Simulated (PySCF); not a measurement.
Gas-phase reaction: 2 InH + InBr3 ⇌ 3 InBr + H2

Method: PySCF energies plus ideal-gas RRHO corrections (1 bar). † marks an energy on the PBE0/def2-TZVP geometry and frequencies; other levels use their own. MP2 and CCSD(T) freeze the core. All species are closed-shell singlets. B3LYP is the form with VWN-RPA correlation. In: scalar-relativistic def2 core potential, no spin-orbit coupling. Br: all electrons, no relativistic terms. InH: computed as isolated molecules; such fragments, hydroxides, amides, oligomers or adducts are transient or little studied in the gas. MP2 isn't extrapolated to the basis-set limit; its ΔH°(298 K) is -228.8 kJ in def2-SVP and -270.0 kJ in def2-TZVPP. CCSD(T) isn't extrapolated to the basis-set limit; its ΔH°(298 K) is -228.2 kJ in def2-SVP and -244.9 kJ in def2-TZVPP. The harmonic model lacks anharmonicity and excited electronic states, which grow with temperature; levels with a mode under 35 cm⁻¹ are left out. Soft modes under 120 cm⁻¹ make the harmonic entropy rough for InBr3.

```json
[
 {"level": "B3LYP/def2-TZVP†", "ΔE electronic, kJ": "-297", "ΔH°(298 K), kJ": "-288", "ΔS°(298 K), J/K": "120", "ΔG°(800 K), kJ": "-383"},
 {"level": "BLYP/def2-TZVP†", "ΔE electronic, kJ": "-316", "ΔH°(298 K), kJ": "-308", "ΔS°(298 K), J/K": "120", "ΔG°(800 K), kJ": "-402"},
 {"level": "CCSD(T)/def2-SVP†", "ΔE electronic, kJ": "-237", "ΔH°(298 K), kJ": "-228", "ΔS°(298 K), J/K": "120", "ΔG°(800 K), kJ": "-323"},
 {"level": "CCSD(T)/def2-TZVPP†", "ΔE electronic, kJ": "-253", "ΔH°(298 K), kJ": "-245", "ΔS°(298 K), J/K": "120", "ΔG°(800 K), kJ": "-340"},
 {"level": "MP2/def2-SVP†", "ΔE electronic, kJ": "-237", "ΔH°(298 K), kJ": "-229", "ΔS°(298 K), J/K": "120", "ΔG°(800 K), kJ": "-324"},
 {"level": "PBE/def2-SVP", "ΔE electronic, kJ": "-278", "ΔH°(298 K), kJ": "-269", "ΔS°(298 K), J/K": "118", "ΔG°(800 K), kJ": "-362"},
 {"level": "PBE0/def2-QZVP†", "ΔE electronic, kJ": "-264", "ΔH°(298 K), kJ": "-256", "ΔS°(298 K), J/K": "120", "ΔG°(800 K), kJ": "-351"},
 {"level": "PBE0/def2-TZVP", "ΔE electronic, kJ": "-265", "ΔH°(298 K), kJ": "-257", "ΔS°(298 K), J/K": "120", "ΔG°(800 K), kJ": "-352"},
 {"level": "r2SCAN/def2-TZVP†", "ΔE electronic, kJ": "-269", "ΔH°(298 K), kJ": "-260", "ΔS°(298 K), J/K": "120", "ΔG°(800 K), kJ": "-355"},
 {"level": "LDA/def2-TZVP†", "ΔE electronic, kJ": "-253", "ΔH°(298 K), kJ": "-245", "ΔS°(298 K), J/K": "120", "ΔG°(800 K), kJ": "-340"},
 {"level": "ωB97M-V/def2-TZVP†", "ΔE electronic, kJ": "-251", "ΔH°(298 K), kJ": "-242", "ΔS°(298 K), J/K": "120", "ΔG°(800 K), kJ": "-337"}
]
```
ΔH° is lowest at BLYP/def2-TZVP† and highest at CCSD(T)/def2-SVP†. No reference value is set beside these.
